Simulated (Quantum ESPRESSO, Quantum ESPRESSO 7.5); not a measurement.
# LiMgBr3 (cubic perovskite type): gap and tunnelling decay against the lattice constant

Wanted: energy, gap and decay constants of LiMgBr3 (cubic perovskite type) over a range of lattice constants.

Main program and level: Quantum ESPRESSO 7.5; plane-wave DFT, PBE, GBRV ultrasoft pseudopotentials.

The structure was built from a prototype and need not be the compound's stable phase.

## (1) The structure

The structure is cubic, space group Pm-3m (No. 221). The conventional cell has a = 4.821 Å, b = 4.821 Å, c = 4.821 Å, α = 90.00°, β = 90.00°, γ = 90.00°. Li has 12 Br at 3.41 Å nearest. Nearest to Br lie 2 Mg at 2.41 Å. Nearest to Mg lie 6 Br at 2.41 Å. Farther neighbours and most contacts between anions are not listed.

## (2) SCF with pw.x, a = 4.821 Å

pwcond needs a cell whose third axis lies along the current and stands perpendicular to the other two.

File a0.scf.in:

```
&control
  prefix = 'a0.scf'
  outdir = './out'
  pseudo_dir = './pseudo'
  calculation = 'scf'
  tprnfor = .true.
/
&system
  ibrav = 0
  nat = 5
  ntyp = 3
  ecutwfc = 40
  ecutrho = 200
  occupations = 'fixed'
  nbnd = 21
/
&electrons
  conv_thr = 1e-09
  mixing_beta = 0.6
  electron_maxstep = 120
/
ATOMIC_SPECIES
  Li  6.9400  li_pbe_v1.4.uspp.F.UPF
  Br  79.9040  br_pbe_v1.4.uspp.F.UPF
  Mg  24.3050  mg_pbe_v1.4.uspp.F.UPF
CELL_PARAMETERS angstrom
  4.82100000000000 0.00000000000000 0.00000000000000
  0.00000000000000 4.82100000000000 0.00000000000000
  0.00000000000000 0.00000000000000 4.82100000000000
ATOMIC_POSITIONS crystal
  Li  0.000000000000 0.000000000000 0.000000000000
  Br  0.500000000000 0.500000000000 0.000000000000
  Mg  0.500000000000 0.500000000000 0.500000000000
  Br  0.500000000000 0.000000000000 0.500000000000
  Br  0.000000000000 0.500000000000 0.500000000000
K_POINTS automatic
  6 6 6 0 0 0
```

The run is started by

```
OMP_NUM_THREADS=1 mpirun -n 4 pw.x -nk 4 -in a0.scf.in > a0.scf.out
```

The log of the run:

```text
Program PWSCF v.7.5 starts
[citation notice left out]

     Parallel version (MPI & OpenMP), running on       4 processor cores
     Number of MPI processes:                 4
     Threads/MPI process:                     1

     MPI processes distributed on     1 nodes
[...]
Current dimensions of program PWSCF are:
     Max number of different atomic species (ntypx) = 10
     Max number of k-points (npk) =  40000
     Max angular momentum in pseudopotentials (lmaxx) =  4
     Message from routine setup:
     using ibrav=0 with symmetry is DISCOURAGED, use correct ibrav instead

     K-points division:     npool     =       4
     Subspace diagonalization in iterative solution of the eigenvalue problem:
     a serial algorithm will be used

     G-vector sticks info
     --------------------
     sticks:   dense  smooth     PW     G-vecs:    dense   smooth      PW
     Sum        1313    1049    317                36137    25725    4169

     Using Slab Decomposition

     bravais-lattice index     =            0
     lattice parameter (alat)  =       9.1104  a.u.
     unit-cell volume          =     756.1501 (a.u.)^3
     number of atoms/cell      =            5
     number of atomic types    =            3
     number of electrons       =        34.00
     number of Kohn-Sham states=           21
     kinetic-energy cutoff     =      40.0000  Ry
     charge density cutoff     =     200.0000  Ry
     scf convergence threshold =      1.0E-09
     mixing beta               =       0.6000
     number of iterations used =            8  plain     mixing
     Exchange-correlation=  SLA  PW   PBX  PBC
                           (   1   4   3   4   0   0   0)

     celldm(1)=   9.110370  celldm(2)=   0.000000  celldm(3)=   0.000000
     celldm(4)=   0.000000  celldm(5)=   0.000000  celldm(6)=   0.000000

     crystal axes: (cart. coord. in units of alat)
               a(1) = (   1.000000   0.000000   0.000000 )
               a(2) = (   0.000000   1.000000   0.000000 )
               a(3) = (   0.000000   0.000000   1.000000 )

     reciprocal axes: (cart. coord. in units 2 pi/alat)
               b(1) = (  1.000000  0.000000  0.000000 )
               b(2) = (  0.000000  1.000000  0.000000 )
               b(3) = (  0.000000  0.000000  1.000000 )

     PseudoPot. # 1 for Li read from file:
     ./pseudo/li_pbe_v1.4.uspp.F.UPF
     Pseudo is Ultrasoft, Zval =  3.0
     Generated by new atomic code, or converted to UPF format
     Using radial grid of  751 points,  5 beta functions with:
                l(1) =   0
                l(2) =   0
                l(3) =   0
                l(4) =   1
                l(5) =   1
     Q(r) pseudized with 10 coefficients,  rinner =    1.150   1.150   1.150

     PseudoPot. # 2 for Br read from file:
     ./pseudo/br_pbe_v1.4.uspp.F.UPF
     Pseudo is Ultrasoft + core correction, Zval =  7.0
     Generated by new atomic code, or converted to UPF format
     Using radial grid of  879 points,  6 beta functions with:
                l(1) =   0
                l(2) =   0
                l(3) =   1
                l(4) =   1
                l(5) =   2
                l(6) =   2
     Q(r) pseudized with  8 coefficients,  rinner =    1.100   1.100   1.100
                                                       1.100   1.100

     PseudoPot. # 3 for Mg read from file:
     ./pseudo/mg_pbe_v1.4.uspp.F.UPF
     Pseudo is Ultrasoft, Zval = 10.0
     Generated by new atomic code, or converted to UPF format
     Using radial grid of  821 points,  7 beta functions with:
                l(1) =   0
                l(2) =   0
                l(3) =   0
                l(4) =   1
                l(5) =   1
                l(6) =   2
                l(7) =   2
     Q(r) pseudized with  8 coefficients,  rinner =    1.200   1.200   1.200
                                                       1.200   1.200

     atomic species   valence    mass     pseudopotential
     Li                3.00     6.94000     Li( 1.00)
     Br                7.00    79.90400     Br( 1.00)
     Mg               10.00    24.30500     Mg( 1.00)

     48 Sym. Ops., with inversion, found

   Cartesian axes

     site n.     atom                  positions (alat units)
         1        Li     tau(   1) = (   0.0000000   0.0000000   0.0000000  )
         2        Br     tau(   2) = (   0.5000000   0.5000000   0.0000000  )
         3        Mg     tau(   3) = (   0.5000000   0.5000000   0.5000000  )
         4        Br     tau(   4) = (   0.5000000   0.0000000   0.5000000  )
         5        Br     tau(   5) = (   0.0000000   0.5000000   0.5000000  )

     number of k points=    20
                       cart. coord. in units 2pi/alat
        k(    1) = (   0.0000000   0.0000000   0.0000000), wk =   0.0092593
        k(    2) = (   0.0000000   0.0000000   0.1666667), wk =   0.0555556
        k(    3) = (   0.0000000   0.0000000   0.3333333), wk =   0.0555556
        k(    4) = (   0.0000000   0.0000000  -0.5000000), wk =   0.0277778
        k(    5) = (   0.0000000   0.1666667   0.1666667), wk =   0.1111111
        k(    6) = (   0.0000000   0.1666667   0.3333333), wk =   0.2222222
        k(    7) = (   0.0000000   0.1666667  -0.5000000), wk =   0.1111111
        k(    8) = (   0.0000000   0.3333333   0.3333333), wk =   0.1111111
        k(    9) = (   0.0000000   0.3333333  -0.5000000), wk =   0.1111111
        k(   10) = (   0.0000000  -0.5000000  -0.5000000), wk =   0.0277778
[...]
k(   20) = (  -0.5000000  -0.5000000  -0.5000000), wk =   0.0092593

     Dense  grid:    36137 G-vectors     FFT dimensions: (  45,  45,  45)

     Smooth grid:    25725 G-vectors     FFT dimensions: (  40,  40,  40)

     Estimated max dynamical RAM per process >      67.72 MB

     Estimated total dynamical RAM >     244.40 MB

     Initial potential from superposition of free atoms

     starting charge      33.2490, renormalised to      34.0000
     Starting wfcs are   22 randomized atomic wfcs

     total cpu time spent up to now is        1.0 secs

     per-process dynamical memory:    40.6 Mb

     Self-consistent Calculation

     iteration #  1     ecut=    40.00 Ry     beta= 0.60
     Davidson diagonalization with overlap
     ethr =  1.00E-02,  avg # of iterations =  3.4

     Threshold (ethr) on eigenvalues was too large:
     Diagonalizing with lowered threshold

     Davidson diagonalization with overlap
     ethr =  4.90E-04,  avg # of iterations =  2.5

     total cpu time spent up to now is        1.4 secs

     total energy              =    -280.67520364 Ry
     estimated scf accuracy    <       0.15469130 Ry

     iteration #  2     ecut=    40.00 Ry     beta= 0.60
[...]
total energy              =    -280.70473724 Ry
     estimated scf accuracy    <       0.00570172 Ry

     iteration #  3     ecut=    40.00 Ry     beta= 0.60
[...]
total energy              =    -280.70516668 Ry
     estimated scf accuracy    <       0.00068510 Ry

     iteration #  4     ecut=    40.00 Ry     beta= 0.60
[...]
c_bands:  1 eigenvalues not converged
[...]
total energy              =    -280.70523247 Ry
     estimated scf accuracy    <       0.00001013 Ry

     iteration #  5     ecut=    40.00 Ry     beta= 0.60
[...]
total energy              =    -280.70523950 Ry
     estimated scf accuracy    <       0.00000071 Ry

     iteration #  6     ecut=    40.00 Ry     beta= 0.60
[...]
total energy              =    -280.70523983 Ry
     estimated scf accuracy    <       0.00000002 Ry

     iteration #  7     ecut=    40.00 Ry     beta= 0.60
[...]
total energy              =    -280.70523985 Ry
     estimated scf accuracy    <          2.3E-09 Ry

     iteration #  8     ecut=    40.00 Ry     beta= 0.60
[...]
End of self-consistent calculation

          k = 0.0000 0.0000 0.0000 (  3239 PWs)   bands (ev):

   -70.3126 -42.7738 -37.1001 -37.1001 -37.1001 -10.8860  -9.3547  -9.3547
    -0.2138  -0.2138  -0.2138   3.0004   3.0004   3.0004   3.5277   3.5277
     3.5277   6.9235   8.4584  10.7547  10.7547

          k = 0.0000 0.0000 0.1667 (  3227 PWs)   bands (ev):

   -70.3126 -42.7738 -37.1001 -37.1001 -37.1001 -10.8080  -9.4542  -9.3502
    -0.1200  -0.1200  -0.0858   2.8507   2.8507   2.8869   3.0470   3.4300
     3.4300   7.2460   9.0413  10.8113  11.0664

          k = 0.0000 0.0000 0.3333 (  3214 PWs)   bands (ev):

   -70.3126 -42.7738 -37.1002 -37.1000 -37.1000 -10.6046  -9.7003  -9.3410
     0.1094   0.1094   0.2935   2.1148   2.4085   2.4085   2.6773   3.3766
     3.3766   8.0639  10.0058  10.3997  11.1472

          k = 0.0000 0.0000-0.5000 (  3218 PWs)   bands (ev):

   -70.3126 -42.7738 -37.1003 -37.1000 -37.1000 -10.4434  -9.8827  -9.3364
     0.2595   0.2595   0.6917   1.4867   2.1411   2.1411   2.5797   3.3769
     3.3769   8.7924   9.5555  11.0407  11.0408

          k = 0.0000 0.1667 0.1667 (  3227 PWs)   bands (ev):

   -70.3126 -42.7738 -37.1001 -37.1001 -37.1001 -10.7317  -9.4897  -9.4011
    -0.3262  -0.0249   0.3200   2.2054   2.7843   2.8768   3.0432   3.2538
     3.5036   7.5625   9.4150  10.9703  11.0248

          k = 0.0000 0.1667 0.3333 (  3219 PWs)   bands (ev):

   -70.3126 -42.7738 -37.1002 -37.1001 -37.1000 -10.5318  -9.6993  -9.4120
    -0.3176   0.2089   0.8461   1.4666   2.3955   2.4273   3.0973   3.1213
     3.4002   8.3783  10.2581  10.4613  10.7121

[...]
highest occupied, lowest unoccupied level (ev):     4.3111    6.9235

!    total energy              =    -280.70523985 Ry
     estimated scf accuracy    <          1.9E-10 Ry

     The total energy is the sum of the following terms:
     one-electron contribution =    -145.79039430 Ry
     hartree contribution      =      80.62722835 Ry
     xc contribution           =     -99.25536265 Ry
     ewald contribution        =    -116.28671124 Ry

     convergence has been achieved in   8 iterations

     Forces acting on atoms (cartesian axes, Ry/au):

     atom    1 type  1   force =     0.00000000    0.00000000    0.00000000
     atom    2 type  2   force =     0.00000000    0.00000000    0.00000000
     atom    3 type  3   force =     0.00000000    0.00000000    0.00000000
     atom    4 type  2   force =     0.00000000    0.00000000    0.00000000
     atom    5 type  2   force =     0.00000000    0.00000000    0.00000000

     Total force =     0.000000     Total SCF correction =     0.000000

[...]
=------------------------------------------------------------------------------=
   JOB DONE.
=------------------------------------------------------------------------------=
```

Elapsed: 4 s, on 4 MPI ranks of AMD EPYC 9R45, shared host; peak memory 0.43 GiB.

Read from the output:

* free energy: -3819.1894 eV
* valence top, on the run's zero: 4.311 eV
* conduction bottom, on the run's zero: 6.924 eV
* gap by band count: 2.612 eV

[end of part 1 of 4]

[Logs are printed without paths, hosts, clocks, repeated set-up lines and the standing remarks that a program may print on its own settings, such as how far it seeks lower states.]

[Hosts, paths, dates, database ids (printed as entryN), source tags and the programs' standing remarks are cut or masked in the printed files.]

[Maps of the electrostatic potential energy from the unnamed code leave out the sawtooth potential of an applied field or a dipole correction, so their vacuum need not be flat; planar profiles and work functions include it.]
